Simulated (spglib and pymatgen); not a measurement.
```cif
data_Cu8O16Sm4
_chemical_formula_sum 'Sm4 Cu8 O16'
_space_group_name_H-M_alt 'C2/c'
_space_group_IT_number 15
_space_group_name_Hall '-C 2yc'
_cell_length_a 8.01198
_cell_length_b 9.64074
_cell_length_c 5.68916
_cell_angle_alpha 90.000
_cell_angle_beta 133.918
_cell_angle_gamma 90.000
loop_
_atom_site_label
_atom_site_type_symbol
_atom_site_symmetry_multiplicity
_atom_site_Wyckoff_symbol
_atom_site_fract_x
_atom_site_fract_y
_atom_site_fract_z
_atom_site_occupancy
Sm1 Sm 4 e 0.00000 0.37535 0.25000 1
Cu1 Cu 4 c 0.25000 0.25000 0.00000 1
Cu2 Cu 4 a 0.00000 0.00000 0.00000 1
O1 O 8 f 0.15007 0.17758 0.18553 1
O2 O 8 f 0.21618 0.42434 0.10308 1
```

Problem. How many optical modes are there at Γ, of which symmetry, and which show in IR and Raman spectra?

Solution. Point group 2/m, 14 atoms in the primitive cell, 42 modes. Γ = 7Ag + 8Bg + 13Au + 14Bu. Acoustic: Au + 2Bu. IR active: 12Au + 12Bu. Raman active: 7Ag + 8Bg. Silent: none. (Labels as in phonopy's character tables, standard setting.)

The structure is the DFT-relaxed one (GGA, GGA+U or r2SCAN) of Materials Project entry mp-9417. By spglib and pymatgen, symprec 0.01 Å.
